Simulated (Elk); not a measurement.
A self-consistent single point of ZrTi (P1, 2 atoms in the cell) with Elk

Level of theory: LDA (PW92), all-electron FP-LAPW, Elk's shipped species files, APW+lo basis with extra local orbitals in Elk 10.2.4.

Input:

```
tasks
  0

xctype
  3

rgkmax
  7.5

gmaxvr
  14.0

nxlo
  2

lorbcnd
  .true.

lmaxi
  2

stype
  0

swidth
  0.00367493

avec
    5.8806954190    0.0000000000    0.0000000000
    0.0000000000    5.8806954190    0.0000000000
    0.0000000000    0.0000000000    7.9326356342

sppath
  './'

atoms
  2   : nspecies
  'Zr.in'   : spfname
  1   : natoms; atposl, bfcmt below
  0.5021800000  0.5004330000  0.5166400000    0.0 0.0 0.0
  'Ti.in'   : spfname
  1   : natoms; atposl, bfcmt below
  -0.0021800000  -0.0004330000  -0.0166400000    0.0 0.0 0.0

ngridk
  8 8 6
```

Output, abridged:

```
│ Elk code version 10.2.4 │

All units are atomic (Hartree, Bohr, etc.)

│ Ground-state run starting from atomic densities │

Lattice vectors :
   5.880695419       0.000000000       0.000000000
   0.000000000       5.880695419       0.000000000
   0.000000000       0.000000000       7.932635634

Unit cell volume      :    274.3309954
Brillouin zone volume :   0.9042004644

Muffin-tin inner radius fraction :   0.1000000000E-01

Nuclei treated as point charges

Species :    1 (Zr)
 parameters loaded from : Zr.in
 name : zirconium
 nuclear charge    :   -40.00000000
 electronic charge :    40.00000000
 atomic mass :    166291.1791
 muffin-tin radius :    2.600000000
 number of radial points in muffin-tin :    597
 atomic positions (lattice), magnetic fields (Cartesian) :
   1 :   0.00000000  0.00000000  0.00000000    0.00000000  0.00000000  0.00000000

Species :    2 (Ti)
 parameters loaded from : Ti.in
 name : titanium
 nuclear charge    :   -22.00000000
 electronic charge :    22.00000000
 atomic mass :    87256.20310
 muffin-tin radius :    2.400000000
 number of radial points in muffin-tin :    497
 atomic positions (lattice), magnetic fields (Cartesian) :
   1 :   0.49564000  0.49913400  0.46672000    0.00000000  0.00000000  0.00000000

Total number of atoms per unit cell :    2

Spin treatment :
 spin-unpolarised

Number of Bravais lattice symmetries :   16
Number of crystal symmetries         :    1
Crystal has no inversion symmetry
Complex Hermitian eigensolver will be used

k-point grid :      8     8     6
k-point offset :    0.000000000       0.000000000       0.000000000
k-point set is reduced with full crystal symmetry group
Total number of k-points :      384

Muffin-tin radius times maximum |G+k| :    7.500000000
 using average radius
Maximum |G+k| for APW functions       :    3.000000000
Maximum (1/2)|G+k|²                   :    4.500000000
Maximum |G| for potential and density :    14.00000000
 potential will be trimmed for |G| > 2 gkmax
Constant for pseudocharge density :    9
Radial integration step length :    4

G-vector grid sizes :     27    27    36
Number of G-vectors :    12651

Maximum angular momentum used for
 APW functions                      :    8
 outer part of muffin-tin           :    6
 inner part of muffin-tin           :    2

Total nuclear charge    :   -62.00000000
Total core charge       :    38.00000000
Total valence charge    :    24.00000000
Total excess charge     :    0.000000000
Total electronic charge :    62.00000000

Effective Wigner radius, rₛ :    1.018430804

Number of empty states         :    8
Total number of valence states :   20
Total number of core states    :   38

Conduction state local-orbitals added automatically
Total number of local-orbitals :  156

Exchange-correlation functional :      3     0     0
 Perdew-Wang/Ceperley-Alder, Phys. Rev. B 45, 13244 (1992)
 gradient requirement :    0
 local density approximation (LDA)

Smearing type :    0
 Gaussian
Smearing width :   0.3674930000E-02
Effective electronic temperature (K) :    1160.451112

Mixing type :    3
 Broyden mixing, J. Phys. A: Math. Gen. 17, L317 (1984)

Kohn-Sham potential initialised from atomic data

│ Self-consistent loop started │
│ Loop number : 1 │
 total energy                :     -4448.14043108
│ Loop number : 2 │
 total energy                :     -4448.15729741
RMS change in Kohn-Sham potential (target) :   0.9221212603E-01 (  0.1000000000E-05)
Absolute change in total energy (target)   :   0.1686633677E-01 (  0.1000000000E-03)
│ Loop number : 3 │
 total energy                :     -4448.48937331
RMS change in Kohn-Sham potential (target) :   0.7369170179E-01 (  0.1000000000E-05)
Absolute change in total energy (target)   :   0.3362924793     (  0.1000000000E-03)
│ Loop number : 4 │
 total energy                :     -4448.62350362
RMS change in Kohn-Sham potential (target) :   0.5325521388E-01 (  0.1000000000E-05)
Absolute change in total energy (target)   :   0.2182034353     (  0.1000000000E-03)
│ Loop number : 5 │
 total energy                :     -4448.56249258
RMS change in Kohn-Sham potential (target) :   0.4617295887E-01 (  0.1000000000E-05)
Absolute change in total energy (target)   :   0.6460190188E-02 (  0.1000000000E-03)
│ Loop number : 6 │
 total energy                :     -4448.01115347
RMS change in Kohn-Sham potential (target) :   0.2205785893E-01 (  0.1000000000E-05)
Absolute change in total energy (target)   :   0.5529541571     (  0.1000000000E-03)
│ Loop number : 7 │
 total energy                :     -4447.44863787
RMS change in Kohn-Sham potential (target) :   0.4145288520E-02 (  0.1000000000E-05)
Absolute change in total energy (target)   :   0.7007541314     (  0.1000000000E-03)
│ Loop number : 8 │
 total energy                :     -4447.38258844
RMS change in Kohn-Sham potential (target) :   0.1136446913E-02 (  0.1000000000E-05)
Absolute change in total energy (target)   :   0.2412379619     (  0.1000000000E-03)
│ Loop number : 9 │
 total energy                :     -4447.31170935
RMS change in Kohn-Sham potential (target) :   0.2029216638E-03 (  0.1000000000E-05)
Absolute change in total energy (target)   :   0.1311885855     (  0.1000000000E-03)
│ Loop number : 10 │
 total energy                :     -4447.30675338
RMS change in Kohn-Sham potential (target) :   0.2233101718E-03 (  0.1000000000E-05)
Absolute change in total energy (target)   :   0.3775311351E-01 (  0.1000000000E-03)
│ Loop number : 11 │
 total energy                :     -4447.30677751
RMS change in Kohn-Sham potential (target) :   0.1436119247E-03 (  0.1000000000E-05)
Absolute change in total energy (target)   :   0.9414155196E-02 (  0.1000000000E-03)
│ Loop number : 12 │
 total energy                :     -4447.30729228
RMS change in Kohn-Sham potential (target) :   0.4345930139E-04 (  0.1000000000E-05)
Absolute change in total energy (target)   :   0.1838760676E-02 (  0.1000000000E-03)
│ Loop number : 13 │
 total energy                :     -4447.30777189
RMS change in Kohn-Sham potential (target) :   0.3748690008E-05 (  0.1000000000E-05)
Absolute change in total energy (target)   :   0.1991998033E-04 (  0.1000000000E-03)
│ Loop number : 14 │
 total energy                :     -4447.30771626
RMS change in Kohn-Sham potential (target) :   0.1784113943E-05 (  0.1000000000E-05)
Absolute change in total energy (target)   :   0.5064980724E-04 (  0.1000000000E-03)
│ Loop number : 15 │
 total energy                :     -4447.30773976
RMS change in Kohn-Sham potential (target) :   0.1544149646E-06 (  0.1000000000E-05)
Absolute change in total energy (target)   :   0.1083572988E-04 (  0.1000000000E-03)
Convergence targets achieved

│ Loop number : 16 │

Energies :
 Fermi                       :     0.304475130777
 sum of eigenvalues          :     -2625.76962694
 electron kinetic            :      4573.26693597
 core electron kinetic       :      4434.68881472
 Coulomb                     :     -8869.86788772
 Coulomb potential           :     -6999.38602244
 nuclear-nuclear             :     -458.379477879
 electron-nuclear            :     -9823.59079724
 Hartree                     :      1412.10238740
 Madelung                    :     -5370.17487650
 xc potential                :     -199.650540470
 exchange                    :     -145.217124862
 correlation                 :     -5.48965547435
 total energy                :     -4447.30773208

Density of states at Fermi energy :    83.67531729
 (states/Hartree/unit cell)

Estimated indirect band gap :   0.5870713822E-03
 from k-point    302 to k-point    221
Estimated direct band gap   :   0.1373350416E-02
 at k-point    252

Charges :
 core                        :    38.00000000
 valence                     :    24.00000000
 interstitial                :    3.626927509
 muffin-tins (core leakage)
  species :    1 (Zr)
   atom    1                 :    38.05388510     (  0.2908426868E-05)
  species :    2 (Ti)
   atom    1                 :    20.31918739     (  0.5534630532E-09)
 total in muffin-tins        :    58.37307249
 total calculated charge     :    62.00831086
 total charge                :    62.00000000
 error                       :   0.8310859638E-02

│ Self-consistent loop stopped │
```

The run converged in 16 iterations. The count includes the last loop, which Elk runs after its targets are met.

The starting cell comes from a database of computed structures (which also holds hypothetical and non-ambient phases and stackings), without a prior relaxation at this level. Its atoms were displaced at random from the sites of space group no. 123. Spin polarisation is off. Values depend on the basis (sphere radii, cutoffs, local orbitals), which need not be converged. The log's line on a gap gives a spacing of levels on this mesh, which the program prints for metals too.

Cost on one core of a shared machine: roughly 6 min.
